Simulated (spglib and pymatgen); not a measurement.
Space group P2₁/c (No. 14); a = 4.4138 Å, b = 6.7062 Å, c = 13.9994 Å, α = γ = 90.00°, β = 95.38°

```csv
atom,site,symmetry,x,y,z
B,4e,1,0.1725,0.6882,0.2471
B,4e,1,0.1227,0.4187,0.3604
B,4e,1,0.3436,0.7587,0.0867
Bi,4e,1,0.2259,0.3005,0.0706
O,4e,1,0.3405,0.3102,0.4277
O,4e,1,0.1587,0.9374,0.0935
O,4e,1,0.7638,0.1187,0.1598
O,4e,1,0.6572,0.1358,0.3253
O,4e,1,0.0644,0.3174,0.2673
O,4e,1,0.2364,0.6305,0.0040
```

Task: Generate every atomic position in the conventional cell.

Result: 40 atoms, in fractional coordinates:

```csv
atom,x,y,z
B,0.1725,0.6882,0.2471
B,0.1725,0.8118,0.7471
B,0.8275,0.1882,0.2529
B,0.8275,0.3118,0.7529
B,0.1227,0.0813,0.8604
B,0.1227,0.4187,0.3604
B,0.8773,0.5813,0.6396
B,0.8773,0.9187,0.1396
B,0.3436,0.7413,0.5867
B,0.3436,0.7587,0.0867
B,0.6564,0.2413,0.9133
B,0.6564,0.2587,0.4133
Bi,0.2259,0.1995,0.5706
Bi,0.2259,0.3005,0.0706
Bi,0.7741,0.6995,0.9294
Bi,0.7741,0.8005,0.4294
O,0.3405,0.1898,0.9277
O,0.3405,0.3102,0.4277
O,0.6595,0.6898,0.5723
O,0.6595,0.8102,0.0723
O,0.1587,0.5626,0.5935
O,0.1587,0.9374,0.0935
O,0.8413,0.0626,0.9065
O,0.8413,0.4374,0.4065
O,0.2362,0.6187,0.3402
O,0.2362,0.8813,0.8402
O,0.7638,0.1187,0.1598
O,0.7638,0.3813,0.6598
O,0.3428,0.6358,0.1747
O,0.3428,0.8642,0.6747
O,0.6572,0.1358,0.3253
O,0.6572,0.3642,0.8253
O,0.0644,0.1826,0.7673
O,0.0644,0.3174,0.2673
O,0.9356,0.6826,0.7327
O,0.9356,0.8174,0.2327
O,0.2364,0.6305,0.0040
O,0.2364,0.8695,0.5040
O,0.7636,0.1305,0.4960
O,0.7636,0.3695,0.9960
```

Structure: Materials Project mp-556548, relaxed with DFT. (spglib and pymatgen; tolerance 0.01 Å.)
